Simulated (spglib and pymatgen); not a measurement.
```cif
data_Ba12Ge20
_chemical_formula_sum 'Ba12 Ge20'
_space_group_name_H-M_alt 'Cmcm'
_space_group_IT_number 63
_space_group_name_Hall '-C 2c 2'
_cell_length_a 10.40851
_cell_length_b 8.70613
_cell_length_c 10.42094
_cell_angle_alpha 90.000
_cell_angle_beta 90.000
_cell_angle_gamma 90.000
loop_
_atom_site_label
_atom_site_type_symbol
_atom_site_symmetry_multiplicity
_atom_site_Wyckoff_symbol
_atom_site_fract_x
_atom_site_fract_y
_atom_site_fract_z
_atom_site_occupancy
Ba1 Ba 4 c 0.00000 0.65503 0.25000 1
Ba2 Ba 8 e 0.21063 0.00000 0.00000 1
Ge1 Ge 8 g 0.17807 0.28559 0.25000 1
Ge2 Ge 4 c 0.00000 0.07309 0.25000 1
Ge3 Ge 8 f 0.00000 0.29476 0.07374 1
```

### Question
Do the factor-group analysis of the Γ-point phonons.

### Answer
Point group mmm, 16 atoms in the primitive cell, 48 modes. Γ = 7Ag + 7B1g + 4B2g + 6B3g + 3Au + 7B1u + 8B2u + 6B3u. Acoustic: B1u + B2u + B3u. IR active: 6B1u + 7B2u + 5B3u. Raman active: 7Ag + 7B1g + 4B2g + 6B3g. Silent: 3Au. (Labels as in phonopy's character tables, standard setting.)

Structure: Materials Project mp-1188954, relaxed with DFT. Worked out with spglib and pymatgen to 0.01 Å.
